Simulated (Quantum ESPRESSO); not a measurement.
# Worked example: self-consistent single point of ZrC (Fm-3m, 2 atoms in the cell) in Quantum ESPRESSO

Method: PBE, GBRV 1.5 ultrasoft (PBE) pseudopotentials (plane waves; Quantum ESPRESSO 7.5).

This input was run:

```fortran
&control
    calculation = 'scf',
    prefix = 'pwscf',
    outdir = './tmp/',
    pseudo_dir = './',
    verbosity = 'high',
    tprnfor = .true.,
    tstress = .true.,
/
&system
    ibrav = 0,
    nat = 2,
    ntyp = 2,
    ecutwfc = 40,
    ecutrho = 320,
    occupations = 'smearing',
    smearing = 'fd',
    degauss = 0.0073499,
/
&electrons
    conv_thr = 1.0d-10,
/
ATOMIC_SPECIES
Zr    91.2240  zr_pbe_v1.uspp.F.UPF
C     12.0110  c_pbe_v1.2.uspp.F.UPF
CELL_PARAMETERS angstrom
   0.0000000000     2.3570500000     2.3570500000
   2.3570500000     0.0000000000     2.3570500000
   2.3570500000     2.3570500000     0.0000000000
ATOMIC_POSITIONS angstrom
Zr    0.0000000000    0.0000000000    0.0000000000
C     2.3570500000    2.3570500000    2.3570500000
K_POINTS automatic
12 12 12  0 0 0
```

The program printed (abridged):

```
     Message from routine setup:
     using ibrav=0 with symmetry is DISCOURAGED, use correct ibrav instead
     G-vector sticks info
     --------------------
     sticks:   dense  smooth     PW     G-vecs:    dense   smooth      PW
     Sum         871     433    151                16961     5985    1139

     bravais-lattice index     =            0
     lattice parameter (alat)  =       6.2992  a.u.
     unit-cell volume          =     176.7392 (a.u.)^3
     number of atoms/cell      =            2
     number of atomic types    =            2
     number of electrons       =        16.00
     number of Kohn-Sham states=           12
     kinetic-energy cutoff     =      40.0000  Ry
     charge density cutoff     =     320.0000  Ry
     scf convergence threshold =      1.0E-10
     mixing beta               =       0.7000
     number of iterations used =            8  plain     mixing
     Exchange-correlation= SLA  PW   PBE  PBE
                           (   1   4   3   4   0   0   0)

     crystal axes: (cart. coord. in units of alat)
               a(1) = (   0.000000   0.707107   0.707107 )
               a(2) = (   0.707107   0.000000   0.707107 )
               a(3) = (   0.707107   0.707107   0.000000 )

     reciprocal axes: (cart. coord. in units 2 pi/alat)
               b(1) = ( -0.707107  0.707107  0.707107 )
               b(2) = (  0.707107 -0.707107  0.707107 )
               b(3) = (  0.707107  0.707107 -0.707107 )

     ./zr_pbe_v1.uspp.F.UPF
     Pseudo is Ultrasoft + core correction, Zval = 12.0
     Using radial grid of  887 points,  6 beta functions with:
     Q(r) pseudized with  6 coefficients,  rinner =    1.200   1.200   1.200
                                                       1.200   1.200

     ./c_pbe_v1.2.uspp.F.UPF
     Pseudo is Ultrasoft + core correction, Zval =  4.0
     Using radial grid of  721 points,  4 beta functions with:
     Q(r) pseudized with  8 coefficients,  rinner =    1.100   1.100   1.100

     atomic species   valence    mass     pseudopotential
     Zr               12.00    91.22400     Zr( 1.00)
     C                 4.00    12.01100     C ( 1.00)

     48 Sym. Ops., with inversion, found

   Cartesian axes

     site n.     atom                  positions (alat units)
         1        Zr     tau(   1) = (   0.0000000   0.0000000   0.0000000  )
         2        C      tau(   2) = (   0.7071068   0.7071068   0.7071068  )

   Crystallographic axes

     site n.     atom                  positions (cryst. coord.)
         1        Zr     tau(   1) = (  0.0000000  0.0000000  0.0000000  )
         2        C      tau(   2) = (  0.5000000  0.5000000  0.5000000  )

     number of k points=    72  Fermi-Dirac smearing, width (Ry)=  0.0073
                       cart. coord. in units 2pi/alat
        k(    1) = (   0.0000000   0.0000000   0.0000000), wk =   0.0011574
        k(    2) = (   0.0589256   0.0589256  -0.0589256), wk =   0.0092593
        k(    3) = (   0.1178511   0.1178511  -0.1178511), wk =   0.0092593
   [... 69 lines left out ...]

     Dense  grid:    16961 G-vectors     FFT dimensions: (  36,  36,  36)

     Smooth grid:     5985 G-vectors     FFT dimensions: (  25,  25,  25)

     Initial potential from superposition of free atoms

     starting charge      15.9978, renormalised to      16.0000

     negative rho (up, down):  6.095E-02 0.000E+00

     Self-consistent Calculation

     iteration #  1     ecut=    40.00 Ry     beta= 0.70
     Davidson diagonalization with overlap

---- Real-time Memory Report at c_bands before calling an iterative solver
            95 MiB given to the printing process from OS
            27 MiB allocation reported by mallinfo(arena+hblkhd)
------------------
     ethr =  1.00E-02,  avg # of iterations =  2.1

     negative rho (up, down):  6.350E-02 0.000E+00

     total energy              =    -110.44575452 Ry
     estimated scf accuracy    <       0.61546043 Ry

     iteration #  2     ecut=    40.00 Ry     beta= 0.70
     Davidson diagonalization with overlap

---- Real-time Memory Report at c_bands before calling an iterative solver
           117 MiB given to the printing process from OS
            41 MiB allocation reported by mallinfo(arena+hblkhd)
------------------
     ethr =  3.85E-03,  avg # of iterations =  3.3

     negative rho (up, down):  6.329E-02 0.000E+00

     total energy              =    -110.56495145 Ry
     estimated scf accuracy    <       1.27531335 Ry

     iteration #  3     ecut=    40.00 Ry     beta= 0.70
     Davidson diagonalization with overlap

---- Real-time Memory Report at c_bands before calling an iterative solver
           118 MiB given to the printing process from OS
            41 MiB allocation reported by mallinfo(arena+hblkhd)
------------------
     ethr =  3.85E-03,  avg # of iterations =  2.2

     negative rho (up, down):  6.346E-02 0.000E+00

     total energy              =    -110.76808617 Ry
     estimated scf accuracy    <       0.00724707 Ry

   [... 9 blocks of this kind left out ...]

     iteration # 13     ecut=    40.00 Ry     beta= 0.70
     Davidson diagonalization with overlap

---- Real-time Memory Report at c_bands before calling an iterative solver
           119 MiB given to the printing process from OS
            43 MiB allocation reported by mallinfo(arena+hblkhd)
------------------
     ethr =  2.86E-12,  avg # of iterations =  2.7

     negative rho (up, down):  6.422E-02 0.000E+00

     total energy              =    -110.76996230 Ry
     estimated scf accuracy    <          2.7E-10 Ry

     iteration # 14     ecut=    40.00 Ry     beta= 0.70
     Davidson diagonalization with overlap

---- Real-time Memory Report at c_bands before calling an iterative solver
           119 MiB given to the printing process from OS
            43 MiB allocation reported by mallinfo(arena+hblkhd)
------------------
     ethr =  1.71E-12,  avg # of iterations =  1.0

     negative rho (up, down):  6.422E-02 0.000E+00

     End of self-consistent calculation

          k = 0.0000 0.0000 0.0000 (   749 PWs)   bands (ev):

   -33.2883 -11.0060 -11.0060 -11.0060   3.5926  15.7922  15.7922  15.7922
    15.9543  15.9543  15.9543  17.6492

     occupation numbers
     1.0000   1.0000   1.0000   1.0000   1.0000   0.0001   0.0001   0.0001
     0.0000   0.0000   0.0000   0.0000

          k = 0.0589 0.0589-0.0589 (   737 PWs)   bands (ev):

   -33.2819 -11.0654 -11.0112 -11.0112   3.7479  14.7526  15.0004  15.0004
    16.2477  16.2477  16.6422  18.4705

     occupation numbers
     1.0000   1.0000   1.0000   1.0000   1.0000   0.7723   0.2215   0.2215
     0.0000   0.0000   0.0000   0.0000

   [... 70 blocks of this kind left out ...]

     the Fermi energy is    14.8747 ev

!    total energy              =    -110.76996230 Ry
     estimated scf accuracy    <          7.3E-11 Ry
     smearing contrib. (-TS)   =      -0.00078663 Ry
     internal energy E=F+TS    =    -110.76917567 Ry

     The total energy is F=E-TS. E is the sum of the following terms:
     one-electron contribution =      -7.81482744 Ry
     hartree contribution      =      12.56257480 Ry
     xc contribution           =     -21.42637392 Ry
     ewald contribution        =     -94.09054912 Ry

     convergence has been achieved in  14 iterations

     negative rho (up, down):  6.422E-02 0.000E+00

     Forces acting on atoms (cartesian axes, Ry/au):

     atom    1 type  1   force =     0.00000000    0.00000000    0.00000000
     atom    2 type  2   force =     0.00000000    0.00000000    0.00000000

     Total force =     0.000000     Total SCF correction =     0.000000

     negative rho (up, down):  6.422E-02 0.000E+00
          total   stress  (Ry/bohr**3)                   (kbar)     P=       -9.06
  -0.00006161  -0.00000000  -0.00000000           -9.06       -0.00       -0.00
  -0.00000000  -0.00006161  -0.00000000           -0.00       -9.06       -0.00
  -0.00000000  -0.00000000  -0.00006161           -0.00       -0.00       -9.06

   JOB DONE.
```

The run converged in 14 iterations.

The starting cell has typed, rounded lattice constants, without a prior relaxation at this level. Its lattice was rescaled by up to half a per cent.
